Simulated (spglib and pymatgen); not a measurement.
Space group Fm-3m (No. 225); a = b = c = 5.757 Å, α = β = γ = 90.00°

```tsv
atom	site	symmetry	x	y	z
Y	4b	m-3m	0.5000	0.5000	0.5000
Se	4a	m-3m	0.0000	0.0000	0.0000
```

Task: Which lines does a powder of this crystal give with Cu Kα radiation (λ = 1.54184 Å)?

Result: Simulated powder pattern, Cu Kα, λ = 1.54184 Å (kinematic, ideal powder, no thermal factors, no anomalous dispersion; the 30 strongest lines at most, above 1 %, up to 2θ = 90°):

| 2θ (°) | d (Å) | I/Imax (%) | hkl |
|---|---|---|---|
| 31.07 | 2.878 | 100 | (200) |
| 44.52 | 2.035 | 73 | (220) |
| 55.28 | 1.662 | 25 | (222) |
| 64.78 | 1.439 | 12 | (400) |
| 73.58 | 1.287 | 32 | (420) |
| 82.00 | 1.175 | 25 | (422) |

Structure: Materials Project mp-2637, relaxed with DFT. (spglib and pymatgen; tolerance 0.01 Å.)
